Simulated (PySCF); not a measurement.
Gas-phase reaction: 2 AlH3 + 3 N2H2 = 2 AlH3.NH3 + 4 N

Computed with PySCF and rigid-rotor harmonic-oscillator thermochemistry at 1 bar. † marks an energy on the PBE0/def2-TZVP geometry and frequencies. CCSD(T) freezes the core. Open shells (unrestricted): N (multiplicity 4); the rest are closed-shell singlets. B3LYP is the form with VWN-RPA correlation. Adducts (AlH3.NH3) have no counterpoise correction, and HF, PBE, BLYP, B3LYP and PBE0 lack dispersion. AlH3, AlH3.NH3: computed as isolated molecules; such fragments, hydroxides, amides, oligomers or adducts are transient or little studied in the gas. CCSD(T) isn't extrapolated to the basis-set limit; its ΔH°(298 K) is 780.1 kJ in def2-SVP and 864.2 kJ in def2-TZVPP. The harmonic model lacks anharmonicity and excited electronic states, which grow with temperature; levels with a mode under 35 cm⁻¹ are left out.

ΔH° and ΔS° at 298 K: B3LYP/def2-TZVP† 1026 kJ, 84 J/K; CCSD(T)/def2-SVP† 780 kJ, 84 J/K; CCSD(T)/def2-TZVPP† 864 kJ, 84 J/K.

### Question
With the heat capacities included, give log10 K (1 bar) at 500, 1000, 1400, 2000, 2500 K from B3LYP/def2-TZVP†, CCSD(T)/def2-SVP†, CCSD(T)/def2-TZVPP†.

### Answer
```csv
T (K),B3LYP/def2-TZVP†,CCSD(T)/def2-SVP†,CCSD(T)/def2-TZVPP†
500,-102.4,-76.8,-85.6
1000,-47.8,-34.9,-39.3
1400,-31.8,-22.6,-25.8
2000,-19.6,-13.2,-15.4
2500,-13.9,-8.7,-10.5
```
